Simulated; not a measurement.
# Sc2NF2 MXene monolayer in a perpendicular field

Wanted: the out-of-plane response of the Sc2NF2 MXene monolayer. A positive field points along +c.

Method: plane-wave DFT, r2SCAN-D4, built-in PAW.

### 1. The structure

The cell holds 5 atoms: 2 F, 2 Sc and 1 N. Its edges and angles: a = 3.155 Å, b = 3.155 Å, c = 40.180 Å, α = 90.0°, β = 90.0°, γ = 120.0°. Vacuum lies along c.

### 2. Relaxing the slab

The starting cell is a guess, so the in-plane lattice and the atoms are relaxed first, with the slab cut off from its images along the normal.

Input file input.yaml:

```yaml
crystal:
  lattice:
    - [3.15458, 0.0, 0.0]
    - [-1.57729, 2.7319464183, 0.0]
    - [0.0, 0.0, 40.1802396943]
  atoms:
    - { symbol: F, position: [0.3333333333, 0.6666666667, 0.4430038281] }
    - { symbol: Sc, position: [0.6666666667, 0.3333333333, 0.4690217571], spin: 1.0 }
    - { symbol: "N", position: [0.0, 0.0, 0.5] }
    - { symbol: Sc, position: [0.3333333333, 0.6666666667, 0.5309782429], spin: 1.0 }
    - { symbol: F, position: [0.6666666667, 0.3333333333, 0.5569961719] }
  periodic: [true, true, false]
magnetization:
  spin_polarized: true
kpoints:
  mp_grid: { grid: [12, 12, 1] }
hamiltonian:
  xc: r2scan
  dispersion: d4
scf:
  occupations: { method: fermi_dirac, width: 0.05 }
  convergence: { dr2_threshold: 1.0e-09 }
relax:
  f_tol: 0.004
  max_steps: 90
  cell: {}
output:
  write_potential: true
  write_density: true
  volumetric_format: npy
```

The run is started by

```console
dft run input.yaml --threads 4 --pin off --max-ram 6144MiB --backend cpu --events-out ev --progress --plain --runs-dir out
```

Numbers of over 12 decimals in the logs are rounded to 6 here.

Output:

```text
Warning: relax.cell: scf.convergence.dr2_threshold = 1e-9 eV is looser than the 2.35201819331e-10 eV advised for a relaxation that steers and ends on the stress (1e-10 eV for each atom of the cell: 5, times the square of relax.cell.stress_2d_tol = 0.05 N/m over 14.6 Å (the atoms' height at the walk's start and 5 Å past either face), 3.429e-2 GPa, over a crystal's default 0.05). What an SCF threshold leaves in a stress goes as its square root, and in the free energy as the threshold itself, and one threshold admits the most on a small cell: [figures from the program's tests cut] Set scf.convergence.dr2_threshold to 2.35201819331e-10 eV or tighter. [rest of the remark cut]
Engine: dft, aarch64-unknown-linux-gnu
Pseudopotentials: kind: paw
Pseudopotential: F, paw, valence charge 7, recommended cutoff 500 eV (meta_gga), F.paw
Pseudopotential: Sc, paw, valence charge 11, recommended cutoff 500 eV (meta_gga), Sc.paw
Pseudopotential: N, paw, valence charge 5, recommended cutoff 500 eV (meta_gga), N.paw
Functional definition: r2SCAN
  parameter k0 = 0.174
  parameter k1 = 0.065
  parameter a1 = 4.9479
  exchange = r2scan_x(k0 = k0, k1 = k1, a1 = a1)
  correlation = r2scan_c
Crystal: 5 atoms, lattice volume = 346.279 Å³
Basis set: ecut = 500 eV, 8739 PW (Γ), exchange–correlation on 96×96×1200 points (64 copies of the dense FFT grid, shifted against one another)
Bands: 27, of which v1, the nominal top of the filled ones, is band 21 counted from 1 (20 counted from 0)
Symmetry: 12 space group operations
Space group: P-3m1 (ITA 164), of the structure as read, at distance tolerance 7.0e-5 Å
Magnetic group: BNS 164.85 (UNI 1315), of the structure as read, at distance tolerance 7.0e-5 Å
k-points: 19 of 144
Non-local potential: F, projectors of the file, l = 0: 2, l = 1: 2, l = 2: 1
Non-local potential: Sc, projectors of the file, l = 0: 3, l = 1: 2, l = 2: 3, l = 3: 1
Non-local potential: N, projectors of the file, l = 0: 2, l = 1: 2, l = 2: 1
PAW form: soft (Blöchl's): semilocal exchange-correlation on the pseudo side does not see the compensation charge
PAW frozen core: F, regenerated for the run's functional (the file was generated under x = pbe(κ = 0.804, μ = 0.219515), c = pbe(β = 0.066725))
PAW frozen core: Sc, regenerated for the run's functional (the file was generated under x = pbe(κ = 0.804, μ = 0.219515), c = pbe(β = 0.066725))
PAW frozen core: N, regenerated for the run's functional (the file was generated under x = pbe(κ = 0.804, μ = 0.219515), c = pbe(β = 0.066725))
PAW one-centre angular grid: F, 302 points (default); XC on 160 Gauss nodes
PAW one-centre angular grid: Sc, 590 points (default); XC on 160 Gauss nodes
PAW one-centre angular grid: N, 302 points (default); XC on 160 Gauss nodes
Initial density: superposition of atomic densities (neutral atoms: chi_scale 0, normalization atom)
Starting moments: Σ|m| = 2 μB on 2 of 5 sites
Initial wavefunctions: pseudopotential atomic-orbital guess
Functional: x = r2scan, c = r2scan; τ floored in thin density (d = 2e-4 eV/Å³)
SCF iter   1: F=—  HF=-6299.657452 eV  |F-HF|=—  |Δ(HF+E_count)|=         —  Δρ=3.37e-2 (↑3.37e-2 ↓2.97e-2)  dr2=1.77e1  dr2_τ=3.37e-1  dr2_m=3.89e-1  M=0.627 μB ∫|m|=0.724 μB  β_m=0.44  ethr=3.10e-3  ⟨swp⟩=13.3  Hψ=7200  notcnv=0
Mixer restart at iter 1: flushing history
preconditioner: auto → Resta (q_TF=auto, 1.912 Å⁻¹)  ε∞=1.5  [insulator: Δε(μ)=0.161 eV  Ē_g=12.535 eV  σ=0.050 eV  W_gap=0.52  n_scr=24 (ndim 8)  ℏωp=9.1 eV  f_vac=0.798  D(μ)=1.29/eV (n_scr^D=10)  ε∞_Penn≈1.5  vacuum switching on, ρ_ref=1.1e-2 e/Å³]
spin=Collinear: Resta preconditioning applied to the charge; magnetization (m = ρ↑ − ρ↓) channel mixes plain (no charge-response kernel on spin).
SCF iter   2: F=—  HF=-6294.978215 eV  |F-HF|=—  |Δ(HF+E_count)|=    4.68e0  Δρ=1.15e-2 (↑1.15e-2 ↓1.06e-2)  dr2=1.59e0  dr2_τ=8.86e-2  dr2_m=1.31e-1  M=0.525 μB ∫|m|=0.661 μB  β_m=0.50  ethr=3.10e-3  ⟨swp⟩=5.6  Hψ=3337  notcnv=0  defer=47  κ⁻¹=1.0e0(r=1)
preconditioner: auto → LDOS  [metal: Δε(μ)=0.053 eV  Ē_g=11.191 eV  σ=0.050 eV  W_gap=0.26  n_scr=24 (ndim 8)  ℏωp=9.1 eV  f_vac=0.803  D(μ)=1.03/eV (n_scr^D=8)]
spin=Collinear: LDOS preconditioning applied to the charge; magnetization (m = ρ↑ − ρ↓) channel mixes plain (no charge-response kernel on spin).
SCF iter   3: F=—  HF=-6295.107524 eV  |F-HF|=—  |Δ(HF+E_count)|=   1.29e-1  Δρ=6.64e-3 (↑6.64e-3 ↓6.62e-3)  dr2=3.29e-1  dr2_τ=5.54e-3  dr2_m=3.00e-2  M=0.457 μB ∫|m|=0.574 μB  β_m=0.92  ethr=3.10e-3  ⟨swp⟩=3.3  Hψ=2121  notcnv=0  defer=45  κ⁻¹=3.1e-2(r=2)
SCF iter   4: F=—  HF=-6295.326724 eV  |F-HF|=—  |Δ(HF+E_count)|=   2.19e-1  Δρ=3.10e-3 (↑3.09e-3 ↓3.10e-3)  dr2=7.28e-2  dr2_τ=1.81e-3  dr2_m=1.57e-3  M=0.358 μB ∫|m|=0.437 μB  β_m=0.51  ethr=8.01e-4  ⟨swp⟩=5.1  Hψ=2403  notcnv=0  defer=45  κ⁻¹=5.0e-3(r=3)
SCF iter   5: F=—  HF=-6295.462208 eV  |F-HF|=—  |Δ(HF+E_count)|=         —  Δρ=2.03e-3 (↑2.03e-3 ↓1.66e-3)  dr2=9.40e-3  dr2_τ=6.99e-4  dr2_m=6.50e-3  M=0.053 μB ∫|m|=0.114 μB  β_m=0.38  ethr=1.77e-4  ⟨swp⟩=5.0  Hψ=2228  notcnv=0  defer=48  κ⁻¹=5.0e-3(r=3)
SCF iter   6: F=—  HF=-6295.462149 eV  |F-HF|=—  |Δ(HF+E_count)|=   5.87e-5  Δρ=1.12e-3 (↑1.12e-3 ↓9.17e-4)  dr2=2.71e-3  dr2_τ=1.06e-4  dr2_m=2.23e-3  M=0.032 μB ∫|m|=0.081 μB  β_m=0.49  ethr=2.29e-5  ⟨swp⟩=3.1  Hψ=2155  notcnv=0  defer=43  κ⁻¹=2.5e-4(r=4)
SCF iter   7: F=—  HF=-6295.462458 eV  |F-HF|=—  |Δ(HF+E_count)|=   3.08e-4  Δρ=4.23e-4 (↑4.23e-4 ↓4.06e-4)  dr2=3.20e-4  dr2_τ=1.81e-5  dr2_m=4.11e-4  M=0.010 μB ∫|m|=0.036 μB  β_m=0.45  ethr=6.60e-6  ⟨swp⟩=3.3  Hψ=2336  notcnv=0  defer=44  κ⁻¹=2.4e-5(r=5)
SCF iter   8: F=—  HF=-6295.462765 eV  |F-HF|=—  |Δ(HF+E_count)|=   3.07e-4  Δρ=2.07e-4 (↑1.79e-4 ↓2.07e-4)  dr2=5.59e-5  dr2_τ=3.32e-6  dr2_m=8.81e-5  M=0.002 μB ∫|m|=0.015 μB  β_m=0.30  ethr=7.80e-7  ⟨swp⟩=3.3  Hψ=2261  notcnv=0  defer=43  κ⁻¹=7.6e-6(r=6)
SCF iter   9: F=—  HF=-6295.462903 eV  |F-HF|=—  |Δ(HF+E_count)|=   1.38e-4  Δρ=9.26e-5 (↑9.26e-5 ↓8.50e-5)  dr2=9.33e-6  dr2_τ=6.62e-7  dr2_m=2.19e-5  M=-0.001 μB ∫|m|=0.006 μB  β_m=0.52  ethr=1.36e-7  ⟨swp⟩=3.6  Hψ=2340  notcnv=0  defer=42  κ⁻¹=4.6e-7(r=7)
SCF iter  10: F=—  HF=-6295.462944 eV  |F-HF|=—  |Δ(HF+E_count)|=   4.14e-5  Δρ=3.66e-5 (↑3.05e-5 ↓3.66e-5)  dr2=2.02e-6  dr2_τ=1.21e-7  dr2_m=3.00e-6  M=-0.000 μB ∫|m|=0.002 μB  β_m=0.30  ethr=2.28e-8  ⟨swp⟩=3.9  Hψ=2308  notcnv=0  defer=42  κ⁻¹=1.4e-7(r=8)
[...]
relax step   5: F+E_penalty+E_count = -6295.68818428 eV  Δ(F+E_penalty+E_count) = -2.046e-4 eV  max|allowed force component| = 3.598e-3 eV/Å  Δτ_max = 0.0026 Å  P = -0.007 N/m  Ω = 349.842 Å³  energy of the carried Pulay correction = -5.471e-4 eV  fix = [c, alpha, beta]  reactions: c -0.000 N/m  (8 SCF iters, accepted)
Initial wavefunctions: pseudopotential atomic-orbital guess (no wavefunctions were taken with the density)
iter 1 solved again at ethr=1.46e-7 eV; its pass at ethr=3.10e-3 eV (dr2=5.98e-5 eV) is discarded
SCF iter   1: F=—  HF=-6295.688306 eV  |F-HF|=—  |Δ(HF+E_count)|=         —  Δρ=1.84e-5 (↑1.84e-5 ↓1.84e-5)  dr2=9.10e-7  dr2_τ=1.64e-7  dr2_m=3.57e-11  M=-0.000 μB ∫|m|=0.000 μB  β_m=0.35  ethr=1.46e-7  ⟨swp⟩=7.0  Hψ=11446  notcnv=0
preconditioner: auto → Resta (q_TF=auto, 1.909 Å⁻¹)  ε∞=1.8  [insulator: Δε(μ)=0.227 eV  Ē_g=9.972 eV  σ=0.050 eV  W_gap=0.74  n_scr=24 (ndim 8)  ℏωp=9.1 eV  f_vac=0.815  D(μ)=0.94/eV (n_scr^D=8)  ε∞_Penn≈1.8  vacuum switching on, ρ_ref=7.2e-3 e/Å³]
spin=Collinear: Resta preconditioning applied to the charge; magnetization (m = ρ↑ − ρ↓) channel mixes plain (no charge-response kernel on spin).
SCF iter   2: F=—  HF=-6295.688477 eV  |F-HF|=—  |Δ(HF+E_count)|=   1.71e-4  Δρ=1.29e-5 (↑1.29e-5 ↓1.29e-5)  dr2=5.14e-7  dr2_τ=1.73e-6  dr2_m=1.77e-11  M=-0.000 μB ∫|m|=0.000 μB  β_m=0.35  ethr=2.22e-9  ⟨swp⟩=4.4  Hψ=2714  notcnv=0  κ⁻¹=1.0e0(r=1)
SCF iter   3: F=—  HF=-6295.688521 eV  |F-HF|=—  |Δ(HF+E_count)|=   4.41e-5  Δρ=1.06e-5 (↑1.06e-5 ↓1.06e-5)  dr2=2.07e-7  dr2_τ=9.37e-7  dr2_m=1.29e-11  M=-0.000 μB ∫|m|=0.000 μB  β_m=0.36  ethr=1.25e-9  ⟨swp⟩=3.0  Hψ=1725  notcnv=0  κ⁻¹=6.9e-3(r=2)
SCF iter   4: F=—  HF=-6295.688654 eV  |F-HF|=—  |Δ(HF+E_count)|=   1.33e-4  Δρ=4.83e-6 (↑4.83e-6 ↓4.83e-6)  dr2=1.55e-8  dr2_τ=5.04e-8  dr2_m=3.03e-12  M=-0.000 μB ∫|m|=0.000 μB  β_m=0.36  ethr=5.06e-10  ⟨swp⟩=3.7  Hψ=2392  notcnv=0  κ⁻¹=2.7e-3(r=3)
SCF iter   5: F=—  HF=-6295.688692 eV  |F-HF|=—  |Δ(HF+E_count)|=   3.73e-5  Δρ=1.80e-6 (↑1.80e-6 ↓1.80e-6)  dr2=4.02e-9  dr2_τ=3.28e-9  dr2_m=6.24e-13  M=-0.000 μB ∫|m|=0.000 μB  β_m=0.55  ethr=3.79e-11  ⟨swp⟩=4.2  Hψ=2665  notcnv=0  κ⁻¹=8.7e-4(r=4)
SCF iter   6: F=-6295.688704 eV  HF=-6295.688703 eV  |F-HF|=3.11e-7  |Δ(HF+E_count)|=   1.15e-5  Δρ=3.48e-7 (↑3.48e-7 ↓3.46e-7)  dr2=6.75e-10  dr2_τ=8.51e-11  dr2_m=7.01e-14  M=-0.000 μB ∫|m|=0.000 μB  ethr=2.44e-12  ⟨swp⟩=13.2  Hψ=9090  notcnv=0
the starting moments were not kept: the SCF closed with an absolute magnetisation of 3.0e-7 μB, where they sum to 2 μB in size (2 sites). That is at most 0.1 of that sum. Measured as dr2_m measures the in/out step, that magnetisation stands 3.7e-14 eV from none, at or under the dr2_threshold of 1.0e-9 eV: it is no larger than a step whose dr2_m would equal this threshold.
SCF 6 converged in 6 iterations: F = -6295.688704 eV  dr2 = 6.75e-10
relax step   6: F+E_penalty+E_count = -6295.68870355 eV  Δ(F+E_penalty+E_count) = -5.193e-4 eV  max|allowed force component| = 3.544e-3 eV/Å  Δτ_max = 0.0000 Å  P = -0.013 N/m  Ω = 349.842 Å³  fix = [c, alpha, beta]  reactions: c -0.000 N/m  stress off target by 1.30e-2 N/m on what of the cell is left free  SCF on the basis re-selected at this cell (its energy is not comparable with the rows above)  (6 SCF iters)
basis re-selected at this cell: Δ(F+E_penalty+E_count) = -5.193e-4 eV, ΔP = -0.006 N/m vs the last step (what re-selecting the basis moved, of the pressure what is left beyond the Pulay correction that the steps carried, after the strain that the cell walked since its last selection, with what the two solves' SCF thresholds leave and, on support functions, any second-order correction that the steps lacked; it is no m [...]
WARN: The output density's exchange-correlation potential varies sharply where the density is thin. Do not read a vacuum level from v_tot or v_xc, or from such a field of the output density. On a cell that repeats whose density bears no net charge and no dipole along the vacuum's axis use v_es (v_loc + v_h of the components); under efield.dipole_correction with no amplitude use v_es + v_field, which holds any externa [...]
SCF converged after 6 iterations
Stability not checked: this state was not tested for a lower state beside it, because the mixer in use, unlike msr1, does not test its closes by its own steps (another_mixer; see scf.mixing.algorithm and scf.lower_state_search)
Magnetization: -0.0000 μB (20.5000 up, 20.5000 down)
Absolute magnetization: 0.0000 μB (∫|ρ↑−ρ↓|, with the PAW one-centre terms)
Spin contamination: 0.0000 ħ² per cell (⟨S²⟩ above its minimum at these occupations)
Per-site moments (μB) at R_I (Å): [(-5.0448864837329345e-8, 0.898246), (4.682603397594759e-9, 0.898246), (-1.4399993677236813e-8, 0.907641), (4.682603417882981e-9, 0.898246), (-5.0448864864089643e-8, 0.898246)]
Free energy (F): -6295.688704 eV
Harris-Foulkes:  -6295.688703 eV  (|F-HF|=3.11e-7)
Internal energy: -6295.680158 eV  (E = F + TS)
E sigma→0 (E₀):  -6295.684431 eV
Entropy (-TS):   -0.008545 eV (-1.709 meV/atom)
Fermi energy:    -3.545622 eV
--- Per-component energies (eV) ---
  E_band       = -984.561640
  E_kinetic    = 1078.920894
  E_local      = -143609.720575  (includes V_loc(G=0)·N_el)
  E_nonlocal   = 350.726673
  E_hartree    = 71081.524259
  E_xc         = -424.212727
  E_vxc        = -608.573040  (∫ρ·V_xc dr)
  E_paw        = -2462.258679  (= ΣΔE_a)
  E_vpaw       = -400.222801  (= ΣTr[D̂ρ^β])
  E_aug_tail   = 0.002088  (compensation charges beyond the density's cutoff)
  E_vtau       = 41.253913  (kinetic-family band-sum trace: ∫τ·v_τ [+ j·A + Jᵃ·Aᵃ] dr)
  E_ewald      = 67690.224162
  E_disp       = -0.316920  (pairwise vdW)
  E_core_change = -0.569331  (= ΣΔE_core)
  E_smearing   = -0.008545  (= −TS)
  E_closure    = 0.000000  (closes the sum)
  Σ components = -6295.688704   (vs F -6295.688704, Δ=0.00e0)
--- Forces (eV/Å), atoms counted from 1 ---
  atom   1  F      0.00000000     0.00000000    -0.00129608
  atom   2  Sc     0.00000000    -0.00000000     0.00354394
  atom   3  N      0.00000000     0.00000000     0.00000000
  atom   4  Sc     0.00000000     0.00000000    -0.00354394
  atom   5  F      0.00000000    -0.00000000     0.00129608
  max |Σ_I F_I| component: 6.51e-19 eV/Å
--- 2D stress c σ (N/m, compression-positive) ---
       -0.012950       0.000000       0.000000
        0.000000      -0.012950      -0.000000
        0.000000      -0.000000      -0.000000
  P = ½ c Tr σ = -0.0130 N/m
--- Band table (eV; the first three rows and the last of 38) ---
  k-point 0 ↑: bands = [... 17 lower, -8.5401, -7.5441, -7.5441, -2.6005, -2.6005, -2.4433, -1.2862, -1.0624, ... 2 higher]
  k-point 1 ↑: bands = [... 17 lower, -8.4966, -7.7369, -7.5838, -2.7791, -2.4835, -2.4012, -1.1986, -1.1543, ... 2 higher]
  k-point 2 ↑: bands = [... 17 lower, -8.4186, -8.1765, -7.6773, -3.2185, -2.2226, -2.1595, -1.2632, -1.0449, ... 2 higher]
  k-point 18 ↓: bands = [... 17 lower, -8.9304, -8.9304, -8.3369, -2.3594, -1.9375, -1.9375, -0.9129, -0.5751, ... 2 higher]
  the weakly bound empty levels are not read free of the cell's end (no_gap_told)
--- Relaxed structure (5 steps of the walk, 5 accepted, 1 SCFs on fresh bases) ---
  F+E_penalty+E_count = -6295.68870355 eV   max|allowed force component| = 3.544e-3 eV/Å   (the final SCF, on the basis selected at the relaxed cell)
  cell:  # Å, volume = 349.8422 Å³
    - [3.170768, 0.0, 0]
    - [-1.585384, 2.745966, 0]
    - [0, 0, 40.1802396943]
  atoms:
    - { symbol: F, position: [0.333333, 0.666667, 0.440270] }
    - { symbol: Sc, position: [0.666667, 0.333333, 0.469618] }
    - { symbol: N, position: [0, 0, 0.5] }
    - { symbol: Sc, position: [0.333333, 0.666667, 0.530382] }
    - { symbol: F, position: [0.666667, 0.333333, 0.559730] }
```

Run time: 1.8 min. Hardware: 4 threads of Arm Neoverse V1, shared host; peak memory 1.6 GiB; 6.9 min of CPU time.

Step by step:

| step | energy less that of the first step (eV) | largest force component (eV/Å) | volume (Å³) |
| --- | --- | --- | --- |
| 1 | 0.0000 | 1.8708 | 346.28 |
| 2 | -0.2151 | 0.2485 | 346.04 |
| 3 | -0.2240 | 0.0691 | 347.41 |
| 4 | -0.2250 | 0.0615 | 350.16 |
| 5 | -0.2252 | 0.0036 | 349.84 |
| 6* | -0.2258 | 0.0035 | 349.84 |

Relaxation steps marked * repeat the geometry before them on a plane-wave basis chosen anew for their cell, so energy and pressure can jump there.

Forces are held to the 12 operations that the run works with; a distortion that breaks them can't arise in this run.

| cell as run | before | after | change |
| --- | --- | --- | --- |
| a (Å) | 3.155 | 3.171 | +0.5 % |
| b (Å) | 3.155 | 3.171 | +0.5 % |

The atoms that moved most (Å, along periodic axes as changes of fractional coordinates times the final cell, across vacuum about the mean position):

| atom | dx | dy | dz | length |
| --- | --- | --- | --- | --- |
| F5 | 0.000 | 0.000 | 0.110 | 0.110 |
| F1 | 0.000 | 0.000 | -0.110 | 0.110 |
| Sc2 | 0.000 | 0.000 | 0.024 | 0.024 |
| Sc4 | 0.000 | 0.000 | -0.024 | 0.024 |

The relaxed structure:

```xyz
5
Lattice="3.1708 0.0000 0.0000 -1.5854 2.7460 0.0000 0.0000 0.0000 40.1802" Properties=species:S:1:pos:R:3
F     0.0000    1.8306   17.6901
Sc    1.5854    0.9153   18.8694
N     0.0000    0.0000   20.0901
Sc    0.0000    1.8306   21.3109
F     1.5854    0.9153   22.4901
```

Numbers from this step:

| Item | Value |
| --- | --- |
| energy at zero smearing | -6295.6844 eV |

The lattice constant a goes from 3.155 to 3.171 Å.

(Continued in part 2 of 3.)

[Logs are printed without paths, hosts, clocks, repeated set-up lines and the standing remarks that a program may print on its own settings, such as how far it seeks lower states.]

[Hosts, paths, dates, database ids (printed as entryN), source tags and the programs' standing remarks are cut or masked in the printed files.]

[Maps of the electrostatic potential energy from the program leave out the sawtooth potential of an applied field or a dipole correction, so their vacuum need not be flat; planar profiles and work functions include it.]
